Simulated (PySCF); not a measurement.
A structure optimised at B3LYP-D3(BJ)/def2-SVP, used in a PySCF frequency run:

```xyz
13

Si     0.0000     0.0000    -0.6746
C     -1.4747     0.4672     0.3854
C     -2.6465    -0.1828     0.3621
C      1.4747    -0.4672     0.3854
C      2.6465     0.1828     0.3621
H     -0.4162    -1.1471    -1.5377
H      0.4162     1.1471    -1.5377
H     -1.3688     1.3157     1.0758
H     -3.4894     0.1068     1.0004
H     -2.8183    -1.0387    -0.3011
H      1.3688    -1.3157     1.0758
H      3.4894    -0.1068     1.0004
H      2.8183     1.0387    -0.3011
```
Charge 0, spin multiplicity 1.

Question: Write its SMILES, formula and point group.

Answer: C=C[SiH2]C=C, C4H8Si, C2

Question: What are its rotational constants (standard atomic weights)?

Answer: 11.709, 1.8078, 1.7190 GHz
